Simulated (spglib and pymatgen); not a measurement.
Space group P4mm (No. 99); a = b = 4.027 Å, c = 9.825 Å, α = β = γ = 90.00°

```json
[
 {"atom": "La", "site": "1a", "symmetry": "4mm", "x": "0.0000", "y": "0.0000", "z": "0.9915"},
 {"atom": "La", "site": "1b", "symmetry": "4mm", "x": "0.5000", "y": "0.5000", "z": "0.5034"},
 {"atom": "Ni", "site": "2c", "symmetry": "2mm.", "x": "0.0000", "y": "0.5000", "z": "0.2597"},
 {"atom": "Ni", "site": "2c", "symmetry": "2mm.", "x": "0.0000", "y": "0.5000", "z": "0.7460"},
 {"atom": "Ge", "site": "1b", "symmetry": "4mm", "x": "0.5000", "y": "0.5000", "z": "0.1280"},
 {"atom": "P", "site": "1a", "symmetry": "4mm", "x": "0.0000", "y": "0.0000", "z": "0.6314"},
 {"atom": "P", "site": "1a", "symmetry": "4mm", "x": "0.0000", "y": "0.0000", "z": "0.3690"},
 {"atom": "P", "site": "1b", "symmetry": "4mm", "x": "0.5000", "y": "0.5000", "z": "0.8653"}
]
```

**Question.** List all atoms of the conventional cell.

**Answer.** 10 atoms, in fractional coordinates:

| atom | x | y | z |
|---|---|---|---|
| La | 0.0000 | 0.0000 | 0.9915 |
| La | 0.5000 | 0.5000 | 0.5034 |
| Ni | 0.0000 | 0.5000 | 0.2597 |
| Ni | 0.5000 | 0.0000 | 0.2597 |
| Ni | 0.0000 | 0.5000 | 0.7460 |
| Ni | 0.5000 | 0.0000 | 0.7460 |
| Ge | 0.5000 | 0.5000 | 0.1280 |
| P | 0.0000 | 0.0000 | 0.6314 |
| P | 0.0000 | 0.0000 | 0.3690 |
| P | 0.5000 | 0.5000 | 0.8653 |

Coordinates from mp-1223427 of the Materials Project (computed, not measured). Analysis: spglib and pymatgen, 0.01 Å.
